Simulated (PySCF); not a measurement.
Gas-phase reaction: Zn(OH)2 + F2O + H2O = ZnF2 + 2 H2O2

Energies from PySCF, thermal terms from the rigid-rotor harmonic-oscillator model, ideal gas at 1 bar. † marks an energy on the PBE0/def2-TZVP geometry and frequencies. MP2 freezes the core. All species are closed-shell singlets. Zn: all electrons, no relativistic terms. Zn(OH)2: computed as isolated molecules; such fragments, hydroxides, amides, oligomers or adducts are transient or little studied in the gas. MP2 isn't extrapolated to the basis-set limit.

LDA/def2-TZVP† gives ΔH°(298 K) = -132 kJ.

### Question
What do HF/def2-TZVP†, ωB97M-V/def2-TZVP†, MP2/def2-SVP† give?

### Answer
HF/def2-TZVP†: -224 kJ; ωB97M-V/def2-TZVP†: -167 kJ; MP2/def2-SVP†: -202 kJ. For scale, ΔH°(298 K) is -132 kJ at this level, -167 kJ at ωB97M-V/def2-TZVP†, and runs from -233 to -132 kJ over the 19 levels computed.
